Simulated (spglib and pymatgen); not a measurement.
## Tl4Bi: one structure

```cif
data_Bi3Tl12
_chemical_formula_sum 'Tl12 Bi3'
_space_group_name_H-M_alt 'R-3m :H'
_space_group_IT_number 166
_space_group_name_Hall '-R 3 2"'
_cell_length_a 3.49825
_cell_length_b 3.49825
_cell_length_c 44.68452
_cell_angle_alpha 90.000
_cell_angle_beta 90.000
_cell_angle_gamma 120.000
loop_
_atom_site_label
_atom_site_type_symbol
_atom_site_symmetry_multiplicity
_atom_site_Wyckoff_symbol
_atom_site_fract_x
_atom_site_fract_y
_atom_site_fract_z
_atom_site_occupancy
Tl1 Tl 6 c 0.00000 0.00000 0.39977 1
Tl2 Tl 6 c 0.00000 0.00000 0.20023 1
Bi1 Bi 3 a 0.00000 0.00000 0.00000 1
```

List the strongest reflections for neutron radiation (λ = 1.5401 Å).

Simulated powder pattern, neutron, λ = 1.5401 Å (kinematic, ideal powder, no thermal factors, coherent scattering alone; the 30 strongest lines at most, above 1 %, up to 2θ = 90°):

```
2θ (°)  d (Å)  I/Imax (%)          hkl
------  -----  ----------  -----------
29.96   2.979          36   (0 0 0 15)
31.14   2.869         100   (0 1 -1 5)
35.77   2.508          77  (1 0 -1 10)
50.71   1.798          42  (0 1 -1 20)
52.24   1.749          40   (1 1 -2 0)
60.03   1.539          32  (1 0 -1 25)
61.40   1.508          62  (1 1 -2 15)
62.08   1.493          30   (2 0 -2 5)
62.26   1.489          10   (0 0 0 30)
64.93   1.435          29  (0 2 -2 10)
75.78   1.254          23  (2 0 -2 20)
81.77   1.177          21  (0 1 -1 35)
83.57   1.156          21  (0 2 -2 25)
85.37   1.136          41   (1 2 -3 5)
85.54   1.134          41  (1 1 -2 30)
87.93   1.109          40  (2 1 -3 10)
```

Coordinates from mp-1216575 of the Materials Project (computed, not measured). By spglib and pymatgen, symprec 0.01 Å.
